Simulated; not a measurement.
The band gap in a series of structures.

Cell A: a slab of C (diamond, Fd-3m) cut along (111), 6 atoms, hexagonal cell of 2.53 Å (5.5 Å²), symmetry P-3m1, 4.8 Å thick under 16 Å of vacuum, in-plane vectors held at the crystal's; planes from bottom to top: H | C × 4 | H; added, foreign or displaced atoms, above the top plane and below the bottom plane: two times H bound to 1 C at 1.11 Å; spin state with PBE: run without spin, k-point mesh 13×13×1.
```xyz
6
Lattice="2.5255 0.0000 0.0000 1.2627 2.1871 0.0000 0.0000 0.0000 20.8204" Properties=species:S:1:pos:R:3 pbc="T T T"
C      0.0000     0.0000     9.1436
C      1.2627     0.7290     9.6306
C      1.2627     0.7290    11.1899
C      2.5255     1.4581    11.6769
H      0.0000     0.0000     8.0348
H      2.5255     1.4581    12.7856
```

Cell B: a slab of C (diamond, Fd-3m) cut along (111), 8 atoms, hexagonal cell of 2.53 Å (5.5 Å²), symmetry P-3m1, 6.8 Å thick under 16 Å of vacuum, in-plane vectors held at the crystal's; planes from bottom to top: H | C × 6 | H; added, foreign or displaced atoms, above the top plane and below the bottom plane: two times H bound to 1 C at 1.11 Å; spin state with PBE: run without spin, k-point mesh 13×13×1.
```
CELL_PARAMETERS angstrom
      2.52549     0.00000     0.00000
      1.26274     2.18714     0.00000
      0.00000     0.00000    22.88249
ATOMIC_POSITIONS crystal
  C  0.00000 0.00000 0.39958
  C  0.33333 0.33333 0.42089
  C  0.33333 0.33333 0.48878
  C  0.66667 0.66667 0.51122
  C  0.66667 0.66667 0.57911
  C  0.00000 0.00000 0.60042
  H  0.00000 0.00000 0.35111
  H  0.00000 0.00000 0.64889
```

Cell C: a slab of C (diamond, Fd-3m) cut along (111), 10 atoms, hexagonal cell of 2.53 Å (5.5 Å²), symmetry P-3m1, 8.9 Å thick under 16 Å of vacuum, in-plane vectors held at the crystal's; planes from bottom to top: H | C × 8 | H; added, foreign or displaced atoms, above the top plane and below the bottom plane: two times H bound to 1 C at 1.11 Å; spin state with PBE: run without spin, k-point mesh 13×13×1.
```yaml
crystal:
  lattice:
    - [2.52549, 0.00000, 0.00000]
    - [1.26274, 2.18714, 0.00000]
    - [0.00000, 0.00000, 24.94454]
  atoms:
    - { symbol: C, position: [0.00000, 0.00000, 0.36656] }
    - { symbol: C, position: [0.33333, 0.33333, 0.38611] }
    - { symbol: C, position: [0.33333, 0.33333, 0.44837] }
    - { symbol: C, position: [0.66667, 0.66667, 0.46899] }
    - { symbol: C, position: [0.66667, 0.66667, 0.53101] }
    - { symbol: C, position: [0.00000, 0.00000, 0.55163] }
    - { symbol: C, position: [0.00000, 0.00000, 0.61389] }
    - { symbol: C, position: [0.33333, 0.33333, 0.63344] }
    - { symbol: H, position: [0.00000, 0.00000, 0.32211] }
    - { symbol: H, position: [0.33333, 0.33333, 0.67789] }
```

All numbers come from an electronic-structure code, plane waves with PAW, the program's default PAW set, cutoff 420 eV, 500 eV for r2SCAN. The structures are at rest with PBE, within the held lattices; other levels are single points on them. HSE06 runs on coarser k-point meshes, which give the PBE gaps of the finer ones within 0.03 eV. Neutral cells; Fermi-Dirac smearing of at most 0.05 eV in the solids, energies taken to zero width. The lattices are those relaxed with PBE, so at other levels the solids can be strained, which adds to the spread. The structures are the rest points that the relaxations reached, not proven lowest. No correction for cell size. A dispersion term ran beside these levels; it doesn't touch the electrons. Gaps are highest filled to lowest empty Kohn-Sham level on the run's k-point mesh, states of defects and surfaces included; edges off the mesh make the true gap smaller, and under 0.08 eV counts as none.

**Question.** Give the band gap (eV) at the level HSE06, cell by cell.

**Answer.** 
| cell | HSE06 |
|---|---|
| A | 3.86 |
| B | 3.65 |
| C | 3.54 |

With HSE06 the value is lowest for C and highest for A.

**Question.** And at the other levels?

**Answer.** 
```
cell   PBE  r2SCAN
----  ----  ------
A     3.01    3.50
B     2.87    3.33
C     2.79    3.24
```

With PBE the value is lowest for C and highest for A. With r2SCAN the value is lowest for C and highest for A.
